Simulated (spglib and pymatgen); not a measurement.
Input:

```
CELL_PARAMETERS angstrom
      7.95483     0.00000     0.00000
      0.00000     7.95483     0.00000
      0.00000     0.00000     7.58495
ATOMIC_POSITIONS crystal
  Y  0.84235 0.15765 0.50000
  Y  0.15765 0.84235 0.50000
  Y  0.34235 0.34235 0.00000
  Y  0.65765 0.65765 0.00000
  Y  0.68411 0.68411 0.50000
  Y  0.31589 0.31589 0.50000
  Y  0.81589 0.18411 0.00000
  Y  0.18411 0.81589 0.00000
  Sn 0.50000 0.00000 0.25000
  Sn 0.50000 0.00000 0.75000
  Sn 0.00000 0.50000 0.25000
  Sn 0.00000 0.50000 0.75000
  Au 0.62750 0.37250 0.27797
  Au 0.37250 0.62750 0.72203
  Au 0.12750 0.12750 0.77797
  Au 0.87250 0.87250 0.22203
  Au 0.37250 0.62750 0.27797
  Au 0.62750 0.37250 0.72203
  Au 0.87250 0.87250 0.77797
  Au 0.12750 0.12750 0.22203
```

**Question.** Find the space group, the conventional cell and the occupied Wyckoff positions.

**Answer.** Tetragonal, point group 4/mmm, Pearson symbol tP20; the primitive cell holds 20 atoms. Sites, in one of the equivalent choices of origin:

Space group P4₂/mnm (No. 136); a = b = 7.9548 Å, c = 7.5850 Å, α = β = γ = 90.00°

| atom | site | symmetry | x | y | z |
|---|---|---|---|---|---|
| Y | 4f | m.2m | 0.3424 | 0.3424 | 0.0000 |
| Y | 4g | m.2m | 0.3159 | 0.3159 | 0.5000 |
| Sn | 4d | -4.. | 0.0000 | 0.5000 | 0.2500 |
| Au | 8j | ..m | 0.1275 | 0.1275 | 0.2220 |

Coordinates from mp-1105850 of the Materials Project (computed, not measured). Worked out with spglib and pymatgen to 0.01 Å.
